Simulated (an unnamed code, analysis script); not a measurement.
Computed results, one entry a study.

## VAu4: energy against the total moment

The structure is tetragonal, space group I4/m (No. 87). The conventional cell has a = 6.491 Å, b = 6.491 Å, c = 4.030 Å, α = 90.00°, β = 90.00°, γ = 90.00°. Nearest to V lie 12 Au at 2.86 to 2.90 Å. Au has 9 Au at 2.83 to 2.98 Å and 3 V at 2.86 to 2.90 Å nearest. Farther neighbours are not listed.

* method: PBE, PAW set soft_2; collinear runs at fixed total moment and in a field on the spins (and 4 further levels or steps)
* program: the unnamed code and analysis script 1
* settings of one run: cutoff 420 eV, 11×11×11 k-mesh, Fermi-Dirac occupations, smearing width 0.05 eV
* state of the free run: ferromagnetic
* net moment of the free run: 1.94 μB
* energy of the free run from the state without spin: -311 meV a cell
* lowest of the fixed moments tried: M = 1.96 μB, -311 meV
* dM/dB between 0 and 300 T: 0.145 μB a cell per 1000 T

At this level the system is magnetic: the free run keeps 1.85 μB on the largest site. No other order was typed. Among the fixed moments, E(M) falls 311 meV below the state without spin and is lowest near 1.96 μB on this grid.

Measured cost of this study's runs, whether or not they are used above (unnamed code, VAu4, 5 atoms, cutoff 420 eV), on shared hosts:

| run | level | k-mesh | hardware | runs | wall time |
| --- | --- | --- | --- | --- | --- |
| SCF | PBE, spin-polarised | 10×10×10 | 1 thread of AMD EPYC 7R32 (Zen 2) | 1 | 93 s |
| SCF, from a saved state | PBE, spin-polarised | 11×11×11 | 2 threads of AMD EPYC 7R32 (Zen 2) | 1 | 27 s |
| SCF | PBE | 11×11×11 | 1 thread of AMD EPYC 7R32 (Zen 2) | 2 | 26 s each |
| SCF | PBE, spin-polarised | 11×11×11 | 1 thread of AMD EPYC 7R32 (Zen 2) | 13 | 91 s to 2.1 min each |

Each time is that of one step. Some steps read the files of earlier runs, which need not all be listed here.

[Hosts, paths, dates, database ids (printed as entryN), source tags and the programs' standing remarks are cut or masked in the printed files.]
